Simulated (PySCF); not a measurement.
Computed shifts of a molecule C5H6O2, PBE/pcSseg-1 (PySCF), GIAO, gas phase, equivalent atoms averaged, in ppm (number of nuclei): ¹³C: 166.7 (1), 158.4 (1), 111.7 (1), 110.8 (1), 96.4 (1). ¹H: 7.23 (1), 6.90 (1), 6.48 (1), 5.99 (1), 4.97 (1), 4.63 (1). References: ¹³C against TMS (σ = 182.0 ppm); ¹⁷O against H2O (σ = 334.3 ppm); ¹H against TMS (σ = 31.49 ppm), references at their B3LYP-D3(BJ)/def2-TZVP geometries, non-relativistic. Geometry: ωB97X-D3(BJ)/def2-SVP. Other conformers were not sampled.

### Question
Which structure fits?
(A) C#C[C@H](C)C(=O)O
(B) C#CCCC(=O)O
(C) C=CO[C@@H]1C=CO1
(D) C#C[C@@H]1OC[C@H]1O

### Answer
C, C=CO[C@@H]1C=CO1
